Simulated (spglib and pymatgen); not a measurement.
```yaml
crystal:
  lattice:
    - [7.69297, 0.00000, 0.00000]
    - [-2.47043, 9.35693, 0.00000]
    - [-1.19169, -3.30270, 9.04371]
  atoms:
    - { symbol: Y, position: [0.88470, 0.95930, 0.24350] }
    - { symbol: Y, position: [0.11530, 0.04070, 0.75650] }
    - { symbol: Y, position: [0.35100, 0.12680, 0.16770] }
    - { symbol: Y, position: [0.64900, 0.87320, 0.83230] }
    - { symbol: Y, position: [0.97050, 0.28860, 0.08680] }
    - { symbol: Y, position: [0.02950, 0.71140, 0.91320] }
    - { symbol: Pt, position: [0.00000, 0.00000, 0.00000] }
    - { symbol: I, position: [0.35690, 0.45620, 0.27530] }
    - { symbol: I, position: [0.64310, 0.54380, 0.72470] }
    - { symbol: I, position: [0.91380, 0.62710, 0.18270] }
    - { symbol: I, position: [0.08620, 0.37290, 0.81730] }
    - { symbol: I, position: [0.45350, 0.81490, 0.09270] }
    - { symbol: I, position: [0.54650, 0.18510, 0.90730] }
    - { symbol: I, position: [0.26350, 0.08960, 0.46600] }
    - { symbol: I, position: [0.73650, 0.91040, 0.53400] }
    - { symbol: I, position: [0.78110, 0.26110, 0.35070] }
    - { symbol: I, position: [0.21890, 0.73890, 0.64930] }
```

Question: Compute the reciprocal basis b1, b2, b3 (a_i·b_j = 2π δ_ij).

Answer: rows in 1/Å:
```
0.8167  0.2156  0.1864
0.0000  0.6715  0.2452
0.0000  0.0000  0.6948
```

Zone volume 0.3810 Å⁻³.

Question: Reduce the Γ-centred 3×3×3 Monkhorst–Pack mesh by symmetry and time reversal: how many points are left?

Answer: 14 of 27.

The structure is the DFT-relaxed one (GGA, GGA+U or r2SCAN) of Materials Project entry mp-1189258. Worked out with spglib and pymatgen to 0.01 Å.
